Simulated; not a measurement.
A self-consistent single point of TiAl (P1, 2 atoms in the cell) with the unnamed code.

Computed with PBE (plane waves, PAW; the unnamed code).

```xyz
2
Lattice="1.4375 0.8300 4.5930 -1.4375 0.8300 4.5930 0.0000 -1.6599 4.5930" Properties=species:S:1:pos:R:3 pbc="T T T"
Al    -0.0616    -0.0812    -0.0443
Ti     0.0616     0.0812     6.9338
```

Reference input (self-consistent single point, DFT, PBE, plane waves, default PAW files): kpoints.mp_grid.grid = 14 14 14; hamiltonian.xc = pbe; hamiltonian.pseudopotentials = {kind: paw} (the program's default PAW files); scf.occupations.method = fermi_dirac; scf.occupations.width = 0.1 eV. This run's input differs from it in these lines:

Input for the unnamed code:
```diff
@@ -15,3 +15,3 @@
 scf:
-  occupations: { method: fermi_dirac, width: 0.1 }
+  occupations: { method: fermi_dirac, width: 0.3 }
 output:
```

Log, with long lists cut:

```
SCF iter   1: F=—  HF=-3037.778710 eV  |F-HF|=—  |Δ(HF+E_count)|=         —  Δρ=4.40e-3  dr2=9.83e-3  ethr=1.77e-3  ⟨swp⟩=5.0  Hψ=87802  notcnv=0
all-band conjugate gradients solve this SCF's bands
preconditioner: auto → none
SCF iter   2: F=—  HF=-3037.778077 eV  |F-HF|=—  |Δ(HF+E_count)|=   6.33e-4  Δρ=3.25e-3  dr2=7.71e-3  ethr=6.56e-5  ⟨swp⟩=1.0  Hψ=28896  notcnv=0
SCF iter   3: F=—  HF=-3037.776943 eV  |F-HF|=—  |Δ(HF+E_count)|=   1.13e-3  Δρ=6.54e-4  dr2=2.26e-4  ethr=5.14e-5  ⟨swp⟩=1.6  Hψ=20106  notcnv=0
SCF iter   4: F=—  HF=-3037.776902 eV  |F-HF|=—  |Δ(HF+E_count)|=   4.14e-5  Δρ=2.37e-4  dr2=3.82e-5  ethr=1.50e-6  ⟨swp⟩=2.3  Hψ=25670  notcnv=0
SCF iter   5: F=—  HF=-3037.776900 eV  |F-HF|=—  |Δ(HF+E_count)|=   1.29e-6  Δρ=7.42e-5  dr2=4.17e-6  ethr=2.55e-7  ⟨swp⟩=2.0  Hψ=22591  notcnv=0
SCF iter   6: F=—  HF=-3037.776900 eV  |F-HF|=—  |Δ(HF+E_count)|=   4.22e-7  Δρ=3.24e-5  dr2=1.20e-6  ethr=2.78e-8  ⟨swp⟩=2.1  Hψ=22191  notcnv=0
SCF iter   7: F=-3037.776900 eV  HF=-3037.776900 eV  |F-HF|=7.31e-9  |Δ(HF+E_count)|=   2.95e-7  Δρ=6.11e-6  dr2=1.51e-8  ethr=6.67e-10  ⟨swp⟩=2.9  Hψ=59618  notcnv=0
SCF 1 converged in 7 iterations: F = -3037.776900 eV  dr2 = 1.51e-8
Free energy (F): -3037.776900 eV
Internal energy: -3037.185155 eV  (E = F + TS)
E sigma→0 (E₀):  -3037.481027 eV
Entropy (-TS):   -0.591745 eV (-295.873 meV/atom)
Fermi energy:    10.861515 eV
--- Forces (eV/Å), atoms counted from 1 ---
  atom   1  Al     0.23627061     0.34748324     0.65836056
  atom   2  Ti    -0.23627163    -0.34748494    -0.65829625
--- Stress (GPa, compression-positive) ---
        3.382418      -0.562083      -0.708680
       -0.562083       4.166112       0.988583
       -0.708680       0.988582       5.964189
  P = ⅓ Tr σ = 4.5042 GPa (45.042 kbar)
  The stress holds the Pulay correction. Without it, at fixed plane waves, as pw.x and ABINIT print it: P = 4.4635 GPa
```

The run converged in 7 iterations. Against the reference run the free energy goes down by 138 meV/atom, the pressure goes from 3.44 to 4.50 GPa and the largest force hardly changes (0.784 to 0.781 eV/Å).

The starting cell was generated: these elements placed on a structure prototype, without a prior relaxation; it need not be a known phase or ordering of this composition. Its atoms were displaced at random. Spin polarisation is off. With a pressure of about 5 GPa the cell is away from its equilibrium volume at this level. The unnamed code's pressure includes its estimate of the finite-basis (Pulay) stress.
